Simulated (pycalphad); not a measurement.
Source of the numbers: pycalphad with the COST 507 light-alloy database (1999); pressure 1 atm. The database dates from 1999; later assessments differ in places, in temperatures and in the compounds included. Kinetics are ignored, which matters at the lower temperatures.

Molar enthalpy of Al-0.94Mg-3.31Li (at.%) in equilibrium (SER reference):

| T (°C) | H (kJ/mol) | phases |
|---|---|---|
| 827 | 33.17 | LIQUID |
| 787 | 31.90 | LIQUID |
| 747 | 30.63 | LIQUID |
| 707 | 29.36 | LIQUID |
| 667 | 28.10 | LIQUID |
| 627 | 16.33 | FCC_A1 |
| 587 | 15.03 | FCC_A1 |
| 547 | 13.77 | FCC_A1 |
| 507 | 12.54 | FCC_A1 |
| 467 | 11.33 | FCC_A1 |
| 427 | 10.15 | FCC_A1 |
| 387 | 8.99 | FCC_A1 |
| 347 | 7.84 | FCC_A1 |
| 307 | 6.72 | FCC_A1 |
| 267 | 5.61 | FCC_A1 |
| 227 | 4.41 | FCC_A1 + ALLI |
| 187 | 3.19 | FCC_A1 + ALLI |
| 147 | 2.02 | FCC_A1 + ALLI |
| 107 | 0.90 | FCC_A1 + ALLI |

Cooling from 667 °C to 627 °C, across the freezing range, releases 11.8 kJ/mol, or 448 J/g. The slope is 32 J/(mol K) in the liquid and 32 J/(mol K) just below the solidus, where it includes any heat of precipitation. Liquidus 656 °C, solidus 645 °C. Changes were sought between steps of 40 K, so a narrower field can be missed.

Database names, with the compositions (at.%) that they take in these runs: ALLI: Al 52 Li 47. FCC_A1 is fcc.
